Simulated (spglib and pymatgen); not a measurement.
# La$_{3}$W(ClO$_{2}$)$_{3}$: a form to analyse

A powder of La3W(ClO2)3 is hexagonal.

Simulated powder pattern, Cu Kα, λ = 1.54184 Å (kinematic, ideal powder, no thermal factors, no anomalous dispersion; the 18 strongest lines at most, above 1 %, up to 2θ = 90°):

| 2θ (°) | I/Imax (%) |
|---|---|
| 10.83 | 55 |
| 24.98 | 48 |
| 27.29 | 57 |
| 28.91 | 32 |
| 32.89 | 18 |
| 32.90 | 29 |
| 33.36 | 100 |
| 39.78 | 8.5 |
| 44.36 | 35 |
| 47.21 | 21 |
| 51.24 | 17 |
| 51.57 | 33 |
| 52.55 | 8.6 |
| 59.04 | 20 |
| 62.25 | 18 |
| 62.53 | 11 |
| 65.93 | 9.8 |
| 72.50 | 13 |

### Question
Assign Miller indices and find the cell.

### Answer
Centring P, a = b = 9.434 Å, c = 5.444 Å, α = β = 90.00°, γ = 120.00°. Lines: 10.83° (1 0 -1 0), 24.98° (1 1 -2 1), 27.29° (2 0 -2 1), 28.91° (1 2 -3 0)+(2 1 -3 0), 32.89° (3 0 -3 0), 32.90° (0002), 33.36° (1 2 -3 1)+(2 1 -3 1), 39.78° (1 3 -4 0)+(3 1 -4 0), 44.36° (1 2 -3 2)+(2 1 -3 2), 47.21° (3 0 -3 2), 51.24° (1 4 -5 0)+(4 1 -5 0), 51.57° (3 2 -5 1)+(2 3 -5 1), 52.55° (1 3 -4 2)+(3 1 -4 2), 59.04° (1 2 -3 3)+(2 1 -3 3), 62.25° (1 4 -5 2)+(4 1 -5 2), 62.53° (2 4 -6 1)+(4 2 -6 1), 65.93° (1 5 -6 1)+(5 1 -6 1), 72.50° (3 2 -5 3)+(2 3 -5 3). The structure behind the pattern has space group P6₃/m (No. 176); the lines alone need not fix it.

Coordinates from mp-23117 of the Materials Project (computed, not measured). Worked out with spglib and pymatgen to 0.01 Å.
